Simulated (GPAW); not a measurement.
## Fe2 on Pt4 111: which magnetic order is lowest

Does Fe2 on Pt4 111 prefer parallel or opposed moments, or none?

Program: GPAW 26.7.0. Level of theory: PBE; plane waves with GPAW's PAW setups, scalar-relativistic. Results are calculated unless marked as measured.

Most raw output is cut from this account.

## (1) Starting point

The cell holds 6 atoms: 4 Pt and 2 Fe. Its edges and angles: a = 2.775 Å, b = 2.775 Å, c = 22.581 Å, α = 90.0°, β = 90.0°, γ = 120.0°. ideal sites on the substrate's mesh, layer spacings from atomic volumes, unrelaxed, 12 A of vacuum. Vacuum lies along c.

## (2) Start 1: ferro ++

Parallel moments need no larger cell; this start tests for a ferromagnetic state only.

order1.py reads:

```python
import json
import numpy as np
from ase import Atoms
from ase.parallel import paropen, parprint
from gpaw import GPAW

atoms = Atoms(['Pt', 'Pt', 'Pt', 'Pt', 'Fe', 'Fe'],
    cell=[[2.774687, 0.0, 0.0],
         [-1.387344, 2.402949, 0.0],
         [0.0, 0.0, 22.5813]],
    scaled_positions=[[0.0, 0.0, 0.265707],
         [0.333333, 0.666667, 0.366],
         [0.666667, 0.333333, 0.466292],
         [0.0, 0.0, 0.566585],
         [0.333333, 0.666667, 0.655919],
         [0.666667, 0.333333, 0.734293]],
    pbc=True,
    magmoms=[0.0, 0.0, 0.0, 0.0, 2.6, 2.6])
atoms.calc = GPAW(mode={'name': 'pw', 'ecut': 450},
    xc='PBE',
    kpts={'size': (18, 18, 1), 'gamma': True},
    occupations={'name': 'fermi-dirac', 'width': 0.05},
    convergence={'density': 1e-05, 'energy': 1e-05},
    maxiter=250,
    mixer={'name': 'pulay', 'beta': 0.03, 'nmaxold': 8, 'weight': 100},
    symmetry={'tolerance': 1e-4},
    txt='order1.txt')
e = atoms.get_potential_energy(force_consistent=True)
res = {'free_energy': e, 'energy_sigma0': atoms.get_potential_energy(), 'fermi_energy': atoms.calc.get_fermi_level()}
res['moments'] = atoms.get_magnetic_moments().tolist()
res['total'] = atoms.get_magnetic_moment()
parprint('site moments (muB):', np.round(res['moments'], 3))
parprint(f"total moment: {res['total']:.3f} muB")
parprint(f'free energy: {e:.6f} eV')
atoms.calc.write('order1.gpw')
with paropen('results.json', 'w') as f:
    json.dump(res, f)
```

Started as:

```bash
> OMP_NUM_THREADS=1 mpirun -n 8 gpaw python order1.py > order1.log
```

The job ended after 62 s (8 MPI ranks of AMD EPYC 9B45 (Zen 5), shared host; peak memory 1.9 GiB).

Spin moment in the augmentation sphere by atom:

| atom | spin moment in the augmentation sphere (μB) |
| --- | --- |
| Pt1 | -0.02 |
| Pt2 | -0.02 |
| Pt3 | 0.02 |
| Pt4 | 0.23 |
| Fe5 | 2.71 |
| Fe6 | 2.73 |

Numbers from this step:

| Item | Value |
| --- | --- |
| magnetization | 5.803 μB |
| final state | ferromagnetic |

After 63 cycles the largest moment stands at 2.73 μB.

## (3) Order 2, typed as antiferro +-

Another pattern of signs weighs the neighbour shells otherwise.

order2.py is the script of step 2 with these lines changed:

```diff
@@ -17,3 +17,3 @@
     pbc=True,
-    magmoms=[0.0, 0.0, 0.0, 0.0, 2.6, 2.6])
+    magmoms=[0.0, 0.0, 0.0, 0.0, 2.6, -2.6])
 atoms.calc = GPAW(mode={'name': 'pw', 'ecut': 450},
@@ -26,3 +26,3 @@
     symmetry={'tolerance': 1e-4},
-    txt='order1.txt')
+    txt='order2.txt')
 e = atoms.get_potential_energy(force_consistent=True)
@@ -34,3 +34,3 @@
 parprint(f'free energy: {e:.6f} eV')
-atoms.calc.write('order1.gpw')
+atoms.calc.write('order2.gpw')
 with paropen('results.json', 'w') as f:
```

Started as:

```bash
> OMP_NUM_THREADS=1 mpirun -n 8 gpaw python order2.py > order2.log
```

Wall time 64 s (8 MPI ranks); peak memory 1.9 GiB; 8.5 min of CPU time.

Spin moment in the augmentation sphere by atom:

| atom | spin moment in the augmentation sphere (μB) |
| --- | --- |
| Pt1 | -0.02 |
| Pt2 | -0.02 |
| Pt3 | 0.06 |
| Pt4 | 0.26 |
| Fe5 | 2.25 |
| Fe6 | -2.49 |

Numbers from this step:

| Quantity | Value |
| --- | --- |
| magnetization | 0 μB |
| final state | antiferromagnetic |

It lies 206 meV a seeded atom over the first start, and its largest moment is 2.49 μB against 2.73 μB.

## (4) Order 3, typed as no spin polarisation

This run holds no moments, which gives a state to set the others against.

nospin.py is the script of step 3 with these lines changed:

```diff
@@ -16,4 +16,3 @@
          [0.666667, 0.333333, 0.734293]],
-    pbc=True,
-    magmoms=[0.0, 0.0, 0.0, 0.0, 2.6, -2.6])
+    pbc=True)
 atoms.calc = GPAW(mode={'name': 'pw', 'ecut': 450},
@@ -26,11 +25,7 @@
     symmetry={'tolerance': 1e-4},
-    txt='order2.txt')
+    txt='nospin.txt')
 e = atoms.get_potential_energy(force_consistent=True)
 res = {'free_energy': e, 'energy_sigma0': atoms.get_potential_energy(), 'fermi_energy': atoms.calc.get_fermi_level()}
-res['moments'] = atoms.get_magnetic_moments().tolist()
-res['total'] = atoms.get_magnetic_moment()
-parprint('site moments (muB):', np.round(res['moments'], 3))
-parprint(f"total moment: {res['total']:.3f} muB")
 parprint(f'free energy: {e:.6f} eV')
-atoms.calc.write('order2.gpw')
+atoms.calc.write('nospin.gpw')
 with paropen('results.json', 'w') as f:
```

Started as:

```bash
> OMP_NUM_THREADS=1 mpirun -n 8 gpaw python nospin.py > nospin.log
```

Wall time 30 s (8 MPI ranks); peak memory 1.7 GiB; 3.9 min of CPU time.

This step gave:

```
final state : non-magnetic (no spin polarisation)
```

It lies 529 meV a seeded atom over the first start.

## (5) The states side by side

These are free energies at a smearing of 0.05 eV, so its entropy term is in the differences. They are divided by the number of seeded atoms, so that cells of unlike size compare.

Orders:

| start | final state | typed order kept | energy over the lowest (meV a seeded atom) | largest site moment (μB) | net moment (μB a primitive cell) | mesh matched | CPU time (s) |
| --- | --- | --- | --- | --- | --- | --- | --- |
| ferro ++ | ferromagnetic | yes | 0 | 2.731 | 5.803 | yes | 495.6 |
| antiferro +- | antiferromagnetic | yes | 206.3 | 2.49 | 6.51e-4 | yes | 508.3 |
| no spin polarisation | non-magnetic | - | 528.7 | 0 | 0 | yes | 235.8 |

## (6) What came out

| Quantity | Value |
| --- | --- |
| lowest state found | ferromagnetic (typed ferro ++) |
| largest site moment | 2.73 μB |
| next state | antiferromagnetic, 206 meV a seeded atom higher |
| energy gained by spin polarisation | 529 meV a seeded atom |

**Reading.** The lowest state found is ferromagnetic, reached from the start ferro ++, with moments up to 2.73 μB. The next state costs 206 meV a seeded atom. Only 3 starts are shown; other collinear patterns, canted and longer-period orders are not.

[Logs and program files are shortened in this print: banners, set-up blocks, solver, clock and traceback lines can be left out without a mark of their own.]

[Logs are printed without paths, hosts, clocks, repeated set-up lines and the standing remarks that a program may print on its own settings, such as how far it seeks lower states.]

[Hosts, paths, dates, database ids (printed as entryN), source tags and the programs' standing remarks are cut or masked in the printed files.]

[Where a cell is said to come from a database of computed structures, the database is the Materials Project.]
